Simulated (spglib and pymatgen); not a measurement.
Space group P-6m2 (No. 187); a = 6.7024 Å, b = 6.7024 Å, c = 3.2321 Å, α = 90.00°, β = 90.00°, γ = 120.00°

```
atom  site  symmetry       x       y       z
----  ----  --------  ------  ------  ------
Li      1a      -6m2  0.0000  0.0000  0.0000
Fe      3k       mm2  0.1996  0.3992  0.5000
Fe      3j       mm2  0.5394  0.0789  0.0000
P       1c      -6m2  0.3333  0.6667  0.0000
P       3k       mm2  0.3599  0.1799  0.5000
```

Q: List the spots of the zero-order Laue zone for the beam along [010].

A: one of each Friedel pair, out to 0.76 1/Å (kinematic intensities, thin crystal, no double diffraction; above 0.5 % of the strongest):

| hkl | g (1/Å) | d (Å) | I (%) |
|---|---|---|---|
| 100 | 0.172 | 5.804 | 9.8 |
| 001 | 0.309 | 3.232 | 7.7 |
| 200 | 0.345 | 2.902 | 1.2 |
| 101 | 0.354 | 2.824 | 7.0 |
| 1 0 -1 | 0.354 | 2.824 | 7.0 |
| 201 | 0.463 | 2.159 | 46 |
| 2 0 -1 | 0.463 | 2.159 | 46 |
| 300 | 0.517 | 1.935 | 37 |
| 301 | 0.602 | 1.660 | 4.1 |
| 3 0 -1 | 0.602 | 1.660 | 4.1 |
| 002 | 0.619 | 1.616 | 100 |
| 102 | 0.642 | 1.557 | 2.0 |
| 1 0 -2 | 0.642 | 1.557 | 2.0 |
| 400 | 0.689 | 1.451 | 2.6 |
| 401 | 0.755 | 1.324 | 3.2 |
| 4 0 -1 | 0.755 | 1.324 | 3.2 |

The structure is the DFT-relaxed one (GGA, GGA+U or r2SCAN) of Materials Project entry mp-758594. Analysis: spglib and pymatgen, 0.01 Å.
